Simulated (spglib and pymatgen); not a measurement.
This cell was written in a non-standard basis with a shifted origin.

```
CELL_PARAMETERS angstrom
      4.12984     2.38436     7.11898
      4.12984     2.38436   -14.23796
     -4.12984     2.38436     7.11898
ATOMIC_POSITIONS crystal
  Au 0.73629 0.21447 0.80204
  Au 0.59987 0.71447 0.43845
  Au 0.09987 0.89626 0.80204
  Au 0.91808 0.39626 0.48383
  Au 0.23629 0.03268 0.43845
  Au 0.41808 0.53268 0.75666
  Ga 0.33754 0.89153 0.90044
  Ga 0.83754 0.61133 0.34005
  Ga 0.91808 0.71447 0.12024
  Ga 0.49862 0.31761 0.90044
  Ga 0.09514 0.13393 0.93656
  Ga 0.99862 0.03742 0.34005
  Ga 0.02122 0.39153 0.71676
  Ga 0.31494 0.53742 0.52373
  Ga 0.52122 0.29501 0.52373
  Ga 0.59514 0.81761 0.30392
  Ga 0.74102 0.11133 0.93656
  Ga 0.41808 0.21447 0.12024
  Ga 0.24102 0.79501 0.30392
  Ga 0.81494 0.63393 0.71676
  Yb 0.66808 0.96447 0.12024
  Yb 0.16808 0.46447 0.12024
```

### Question
Reduce this cell to its standard setting and name the space group.

### Answer
Trigonal, point group -3m, Pearson symbol hR22; the primitive cell holds 22 atoms. Sites, in one of the equivalent choices of origin:

Space group R-3c, hexagonal axes (No. 167); a = b = 8.2597 Å, c = 21.3569 Å, α = β = 90.00°, γ = 120.00°

```
atom  site  symmetry       x       y       z
----  ----  --------  ------  ------  ------
Yb      6b       -3.  0.0000  0.0000  0.0000
Ga     36f         1  0.0120  0.2078  0.1348
Ga      6a        32  0.0000  0.0000  0.2500
Au     18e        .2  0.3182  0.3182  0.7500
```

The structure is the DFT-relaxed one (GGA, GGA+U or r2SCAN) of Materials Project entry mp-17668. Analysis: spglib and pymatgen, 0.01 Å.
